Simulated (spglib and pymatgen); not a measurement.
Space group P4/nmm, origin choice 1 (No. 129); a = b = 4.774 Å, c = 10.807 Å, α = β = γ = 90.00°

```json
[
 {"atom": "Ba", "site": "2c", "symmetry": "4mm", "x": "0.0000", "y": "0.5000", "z": "0.2443"},
 {"atom": "Sb", "site": "2b", "symmetry": "-4m2", "x": "0.5000", "y": "0.5000", "z": "0.5000"},
 {"atom": "Sb", "site": "2c", "symmetry": "4mm", "x": "0.5000", "y": "0.0000", "z": "0.1227"},
 {"atom": "Pd", "site": "2a", "symmetry": "-4m2", "x": "0.0000", "y": "0.0000", "z": "0.0000"},
 {"atom": "Pd", "site": "2c", "symmetry": "4mm", "x": "0.5000", "y": "0.0000", "z": "0.3776"}
]
```

**Question.** List all atoms of the conventional cell.

**Answer.** 10 atoms, in fractional coordinates:

```csv
atom,x,y,z
Ba,0.0000,0.5000,0.2443
Ba,0.5000,0.0000,0.7557
Sb,0.0000,0.0000,0.5000
Sb,0.5000,0.5000,0.5000
Sb,0.0000,0.5000,0.8773
Sb,0.5000,0.0000,0.1227
Pd,0.0000,0.0000,0.0000
Pd,0.5000,0.5000,0.0000
Pd,0.0000,0.5000,0.6224
Pd,0.5000,0.0000,0.3776
```

Coordinates from mp-1079967 of the Materials Project (computed, not measured). Analysis: spglib and pymatgen, 0.01 Å.
